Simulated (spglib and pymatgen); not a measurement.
```
CELL_PARAMETERS angstrom
      5.59348     0.00000     0.00000
     -2.79674     4.84410     0.00000
      0.00000     0.00000     9.13370
ATOMIC_POSITIONS crystal
  Zr 0.00000 0.00000 0.00000
  Mn 0.00000 0.50000 0.24628
  Mn 0.00000 0.50000 0.75372
  Mn 0.50000 0.00000 0.24628
  Mn 0.50000 0.00000 0.75372
  Mn 0.50000 0.50000 0.24628
  Mn 0.50000 0.50000 0.75372
  Sn 0.33333 0.66667 0.00000
  Sn 0.66667 0.33333 0.00000
  Sn 0.33333 0.66667 0.50000
  Sn 0.66667 0.33333 0.50000
  Sn 0.00000 0.00000 0.32923
  Sn 0.00000 0.00000 0.67077
```

Q: Give the reciprocal lattice vectors (with 2π) and the volume of the Brillouin zone.

A: rows in 1/Å:
```
1.1233  0.6485  0.0000
0.0000  1.2971  0.0000
0.0000  0.0000  0.6879
```

Zone volume 1.002 Å⁻³.

Q: How many irreducible k-points remain of a Γ-centred 12×12×6 mesh, with time reversal?

A: 76 of 864.

Structure: Materials Project mp-768613, relaxed with DFT. By spglib and pymatgen, symprec 0.01 Å.
